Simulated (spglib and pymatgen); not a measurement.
```
CELL_PARAMETERS angstrom
      5.26563    -2.04531     0.00000
      5.26563     2.04531     0.00000
     -2.38893     0.00000     7.53169
ATOMIC_POSITIONS crystal
  Er 0.62435 0.62435 0.69212
  Er 0.37565 0.37565 0.30788
  Er 0.00000 0.00000 0.00000
  Co 0.69348 0.69348 0.37400
  Co 0.30652 0.30652 0.62600
  Ge 0.90356 0.90356 0.60126
  Ge 0.09644 0.09644 0.39874
  Ge 0.29233 0.29233 0.91975
  Ge 0.70767 0.70767 0.08025
```

Compute the reciprocal basis b1, b2, b3 (a_i·b_j = 2π δ_ij).

rows in 1/Å:
```
 0.5966  -1.5360   0.1892
 0.5966   1.5360   0.1892
 0.0000   0.0000   0.8342
```

Zone volume 1.529 Å⁻³.

Reduce the Γ-centred 9×9×5 Monkhorst–Pack mesh by symmetry and time reversal: how many points are left?

115 of 405.

Coordinates from mp-1078499 of the Materials Project (computed, not measured). Analysis: spglib and pymatgen, 0.01 Å.
